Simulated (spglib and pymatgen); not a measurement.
## NdGa2: a form to analyse

```
CELL_PARAMETERS angstrom
      4.23849     0.00000     0.00000
     -2.11924     3.67064     0.00000
      0.00000     0.00000     4.33303
ATOMIC_POSITIONS crystal
  Nd 0.00000 0.00000 0.00000
  Ga 0.33333 0.66667 0.50000
  Ga 0.66667 0.33333 0.50000
```

Task: Determine the space group and list the independent atoms.

Result: Hexagonal, point group 6/mmm, Pearson symbol hP3; the primitive cell holds 3 atoms. Sites, in one of the equivalent choices of origin:

Space group P6/mmm (No. 191); a = b = 4.2385 Å, c = 4.3330 Å, α = β = 90.00°, γ = 120.00°

```
atom  site  symmetry       x       y       z
----  ----  --------  ------  ------  ------
Nd      1a     6/mmm  0.0000  0.0000  0.0000
Ga      2d      -6m2  0.3333  0.6667  0.5000
```

Coordinates from mp-2524 of the Materials Project (computed, not measured). By spglib and pymatgen, symprec 0.01 Å.
